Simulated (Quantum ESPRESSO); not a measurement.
Worked example: self-consistent single point of MgSe (Fm-3m, 2 atoms in the cell) in Quantum ESPRESSO.

Method of the run: PBE, spin-orbit coupling, PseudoDojo fully relativistic norm-conserving (PBE) pseudopotentials (plane waves; Quantum ESPRESSO).

```
CELL_PARAMETERS angstrom
      0.00000     2.73000     2.73000
      2.73000     0.00000     2.73000
      2.73000     2.73000     0.00000
ATOMIC_POSITIONS crystal
  Mg 0.00000 0.00000 0.00000
  Se 0.50000 0.50000 0.50000
```

Reference input (self-consistent single point, DFT, PBE, plane waves, PseudoDojo standard norm-conserving (PBE) pseudopotentials): ecutwfc = 90 Ry; occupations = smearing; smearing = fermi-dirac; degauss = 0.000734986 Ry; potentials = {Mg: Mg.upf, Se: Se.upf}; K_POINTS = automatic 8 8 8 0 0 0; conv_thr = 1e-08 Ry. This run's input differs from it in these lines:

```diff
@@ -17,2 +17,4 @@
  degauss = 0.000734986,
+ noncolin = .true.,
+ lspinorb = .true.,
 /
```

Its files differ too (potentials: PseudoDojo fully relativistic norm-conserving (PBE)).

The program printed (abridged):

```
     Self-consistent Calculation

     iteration #  1     ecut=    90.00 Ry     beta= 0.70

     Threshold (ethr) on eigenvalues was too large:
     Diagonalizing with lowered threshold

     total energy              =    -361.37938577 Ry
     estimated scf accuracy    <       0.06618783 Ry

     iteration #  2     ecut=    90.00 Ry     beta= 0.70

     total energy              =    -361.39412608 Ry
     estimated scf accuracy    <       0.00793377 Ry

     iteration #  3     ecut=    90.00 Ry     beta= 0.70

     total energy              =    -361.39579503 Ry
     estimated scf accuracy    <       0.00022556 Ry

     iteration #  4     ecut=    90.00 Ry     beta= 0.70

     total energy              =    -361.39582088 Ry
     estimated scf accuracy    <       0.00000931 Ry

     iteration #  5     ecut=    90.00 Ry     beta= 0.70

     total energy              =    -361.39582283 Ry
     estimated scf accuracy    <       0.00000040 Ry

     iteration #  6     ecut=    90.00 Ry     beta= 0.70
     End of self-consistent calculation

     the Fermi energy is     9.2632 ev

!    total energy              =    -361.39582290 Ry
     estimated scf accuracy    <          1.0E-08 Ry
     smearing contrib. (-TS)   =       0.00000000 Ry
     internal energy E=F+TS    =    -361.39582290 Ry

     convergence has been achieved in   6 iterations

     Forces acting on atoms (cartesian axes, Ry/au):

     atom    1 type  1   force =     0.00000000   -0.00000000   -0.00000000
     atom    2 type  2   force =    -0.00000000    0.00000000    0.00000000

     Total force =     0.000000     Total SCF correction =     0.000000

          total   stress  (Ry/bohr**3)                   (kbar)     P=       17.72
   0.00012047   0.00000000   0.00000000           17.72        0.00        0.00
  -0.00000000   0.00012047   0.00000000           -0.00       17.72        0.00
   0.00000000  -0.00000000   0.00012047            0.00       -0.00       17.72

   JOB DONE.
```

The run converged in 6 iterations. Against the reference run the pressure moves little (1.75 to 1.77 GPa) and the gap on the mesh goes from 1.808 to 1.668 eV.

The starting cell has typed, rounded lattice constants, without a prior relaxation at this level.

Cost on one core of a shared machine: roughly 50 s.
